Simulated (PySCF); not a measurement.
Gas-phase reaction: SiH4 + C3H4 (propyne) = CH3SiH3 + C2H2 (acetylene)

Method: PySCF energies plus ideal-gas RRHO corrections (1 bar). † marks an energy on the PBE0/def2-TZVP geometry and frequencies; other levels use their own. MP2 and CCSD(T) freeze the core. All species are closed-shell singlets. MP2 isn't extrapolated to the basis-set limit; its ΔH°(298 K) is -2.3 kJ in def2-SVP and -13.4 kJ in def2-TZVPP. CCSD(T) isn't extrapolated to the basis-set limit; its ΔH°(298 K) is -0.8 kJ in def2-SVP and -13.4 kJ in def2-TZVPP. The harmonic model lacks anharmonicity and excited electronic states, which grow with temperature; levels with a mode under 35 cm⁻¹ are left out. Internal rotation in CH3SiH3 is treated as a harmonic vibration of one conformer, which makes the entropy rough.

ΔH° and ΔS° at 298 K: CCSD(T)/def2-TZVPP† -13 kJ, 4 J/K; MP2/def2-SVP† -2 kJ, 4 J/K; PBE/def2-SVP 5 kJ, 4 J/K.

With the heat capacities included, give log10 K (1 bar) at 500, 1000, 1400, 1800, 2500 K from CCSD(T)/def2-TZVPP†, MP2/def2-SVP†, PBE/def2-SVP.


| T (K) | CCSD(T)/def2-TZVPP† | MP2/def2-SVP† | PBE/def2-SVP |
|---|---|---|---|
| 500 | 1.7 | 0.5 | -0.3 |
| 1000 | 1.1 | 0.5 | 0.1 |
| 1400 | 1.0 | 0.6 | 0.3 |
| 1800 | 0.9 | 0.6 | 0.4 |
| 2500 | 0.9 | 0.7 | 0.5 |
